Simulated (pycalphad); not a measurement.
Effect of Al content in Mg-Li-Cu-Al

Computed with pycalphad from the COST 507 light-alloy database (1999), at 1 atm. The database dates from 1999; later assessments differ in places, in temperatures and in the compounds included. The system is extrapolated from its subsystems; higher-order compounds may be missing. Amounts are mole fractions of atoms.

```tsv
alloy	liquidus (K)	first solid	solidus (K)	phases at 550 K
Mg-0.08437Li-2.189Cu-3.674Al (wt.%)	897	HCP_A3	786	HCP_A3 0.95, QPHASE 0.05
Mg-0.08422Li-2.185Cu-5.49Al (wt.%)	888	HCP_A3	766	HCP_A3 0.95, QPHASE 0.05
Mg-0.08407Li-2.181Cu-7.31Al (wt.%)	…	HCP_A3	…	…
Mg-0.08376Li-2.173Cu-10.93Al (wt.%)	860	HCP_A3	720	HCP_A3 0.88, TAU 0.09, ALMG_GAMMA 0.03
```

Some entries are withheld; supply them.


- Mg-0.08407Li-2.181Cu-7.31Al (wt.%), liquidus (K): 879
- Mg-0.08407Li-2.181Cu-7.31Al (wt.%), solidus (K): 746
- Mg-0.08407Li-2.181Cu-7.31Al (wt.%), phases at 550 K: HCP_A3 0.94, QPHASE 0.03, TAU 0.03

Database names, with the compositions (at.%) that they take in these runs: QPHASE: Al 44 Mg 37 Cu 19; TAU: Al 47-50 Mg 40-42 Cu 10-13; ALMG_GAMMA: Mg 59 Al 41. HCP_A3 is hcp.
